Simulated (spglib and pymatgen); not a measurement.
Space group Pnma (No. 62); a = 5.486 Å, b = 4.136 Å, c = 8.098 Å, α = 90.00°, β = 90.00°, γ = 90.00°

| atom | site | symmetry | x | y | z |
|---|---|---|---|---|---|
| Mg | 4c | .m. | 0.1651 | 0.7500 | 0.4024 |
| Pd | 4c | .m. | 0.1555 | 0.7500 | 0.0732 |
| Pd | 4c | .m. | 0.4293 | 0.2500 | 0.2364 |

Task: Do the factor-group analysis of the Γ-point phonons.

Result: Point group mmm, 12 atoms in the primitive cell, 36 modes. Γ = 6Ag + 3B1g + 6B2g + 3B3g + 3Au + 6B1u + 3B2u + 6B3u. Acoustic: B1u + B2u + B3u. IR active: 5B1u + 2B2u + 5B3u. Raman active: 6Ag + 3B1g + 6B2g + 3B3g. Silent: 3Au. (Labels as in phonopy's character tables, standard setting.)

Structure: Materials Project mp-12741, relaxed with DFT. (spglib and pymatgen; tolerance 0.01 Å.)
